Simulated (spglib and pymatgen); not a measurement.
Space group P2₁/c (No. 14); a = 5.6843 Å, b = 4.7996 Å, c = 10.5113 Å, α = γ = 90.00°, β = 97.38°

```csv
atom,site,symmetry,x,y,z
Na,2a,-1,0.0000,0.0000,0.0000
Sb,2d,-1,0.5000,0.0000,0.5000
Sb,4e,1,0.2412,0.4791,0.2501
O,4e,1,0.2970,0.2922,0.4154
O,4e,1,0.2342,0.6496,0.0799
O,4e,1,0.5178,0.2773,0.1732
O,4e,1,0.0016,0.2057,0.1855
```

Task: Which lines does a powder of this crystal give with neutron radiation (λ = 1.5401 Å)?

Result: Simulated powder pattern, neutron, λ = 1.5401 Å (kinematic, ideal powder, no thermal factors, coherent scattering alone; the 30 strongest lines at most, above 1 %, up to 2θ = 90°):

| 2θ (°) | I/Imax (%) | hkl |
|---|---|---|
| 26.48 | 86 | (111) |
| 39.07 | 96 | (-2 1 2) |
| 39.30 | 100 | (014) |
| 42.21 | 35 | (121) |
| 42.71 | 41 | (212) |
| 51.55 | 38 | (-2 2 2) |
| 51.72 | 38 | (024) |
| 51.88 | 37 | (-3 1 1) |
| 52.24 | 38 | (115) |
| 54.52 | 77 | (222) |
| 58.66 | 61 | (-2 0 6) |
| 62.74 | 9.2 | (125) |
| 65.32 | 17 | (-3 1 5) |
| 65.37 | 74 | (-1 3 3) |
| 65.62 | 18 | (-1 1 7) |
| 66.24 | 44 | (400) |
| 66.70 | 48 | (206) |
| 68.62 | 11 | (-2 3 2)+(-3 0 6) |
| 68.77 | 11 | (034) |
| 69.43 | 9.1 | (410) |
| 69.87 | 11 | (216) |
| 74.74 | 11 | (-3 2 5) |
| 74.94 | 12 | (-4 1 4) |
| 75.03 | 12 | (-1 2 7) |
| 75.52 | 15 | (018) |
| 82.94 | 22 | (141) |
| 83.96 | 34 | (-4 2 4) |
| 84.52 | 40 | (028) |
| 84.62 | 34 | (414) |
| 86.80 | 45 | (333) |

The structure is the DFT-relaxed one (GGA, GGA+U or r2SCAN) of Materials Project entry mp-753000. Worked out with spglib and pymatgen to 0.01 Å.
